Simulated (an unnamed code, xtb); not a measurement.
One start relaxed at several levels (xtb for GFN2-xTB, else the unnamed code in def2-TZVP; the unnamed code runs unrestricted): [Al(Me)F2]+, start shape: pyramidal, angles summing to 284°.

```xyz
7

Al    -0.4741     1.0758     0.5463
C      0.6219    -0.4726     0.0114
H      0.8479    -0.4477    -1.0547
H      0.1030    -1.4054     0.2287
H      1.5771    -0.4797     0.5362
F     -1.8578     0.1973     0.7332
F     -0.8180     1.5323    -1.0010
```
Charge +1, spin multiplicity 2.

Bonds are judged by distance (1.2 times the sum of covalent radii, 1.32 for bridging hydrogen, 1.5 where pieces are held stiffly; atoms across a flat four-ring of two O, N, S or halogen bridges, and doubly bridged s-block atoms, are not joined).

The multiplicity alone is fixed; the levels may sit in different spatial states.

```csv
level,first stationary point,lowering from it (kcal/mol),final structure,point group,Al–C bonds (Å),Al–F bonds (Å),C–H bonds (Å),lowest mode (cm⁻¹),"rough cost (core-s, shared machine)"
GFN2-xTB,very flat minimum (lowest mode 8i cm⁻¹; its symmetry is not resolved),0.0,"same bonds, trigonal planar",Cs,2.105,1.624,1.098,8i,-
PBE,very flat minimum (lowest mode 19 cm⁻¹; its symmetry is not resolved),0.0,"same bonds, planar with angles of 107°, 107° and 147°",C1,2.219,1.624,1.097 to 1.101,19,200
PBE0,very flat minimum (lowest mode 4 cm⁻¹; its symmetry is not resolved),0.0,…,C1,…,…,…,4,200
```

Problem. Estimate the withheld PBE0 entries.

Solution. 
- PBE0, final structure: same bonds, planar with angles of 106°, 106° and 147°
- PBE0, Al–C bonds (Å): 2.217
- PBE0, Al–F bonds (Å): 1.603
- PBE0, C–H bonds (Å): 1.090 to 1.095

GFN2-xTB: This xTB method has no spin polarisation; the multiplicity only sets the occupations.
PBE, PBE0: At the end point <S²> = 0.75.
